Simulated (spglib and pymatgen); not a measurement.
This cell was written in a non-standard basis with a shifted origin.

```xyz
10
Lattice="0.0000 5.6695 4.5270 4.9100 0.0000 0.0000 2.4550 4.2521 0.0000" Properties=species:S:1:pos:R:3 pbc="T T T"
Mn     2.7850     5.5298     2.6015
Mn     5.2399     6.9471     2.8608
Ni     5.2400     4.1124     0.7310
Ni     2.7850     2.6950     0.2044
O      2.0902     4.0372     1.6634
O      4.2947     2.6257     1.6634
O      5.9348     8.4398     3.7990
O      1.2752     5.5991     3.7990
O      3.5999     6.8026     3.7990
O      4.4250     5.6744     1.6634
```

Problem. Determine the space group and list the independent atoms.

Solution. Trigonal, point group -3, Pearson symbol hR10; the primitive cell holds 10 atoms. Sites, in one of the equivalent choices of origin:

Space group R-3, hexagonal axes (No. 148); a = b = 4.9099 Å, c = 13.5810 Å, α = β = 90.00°, γ = 120.00°

```csv
atom,site,symmetry,x,y,z
Mn,6c,3.,0.0000,0.0000,0.1571
Ni,6c,3.,0.0000,0.0000,0.3527
O,18f,1,0.3156,0.0163,0.2453
```

Structure: Materials Project mp-19331, relaxed with DFT. By spglib and pymatgen, symprec 0.01 Å.
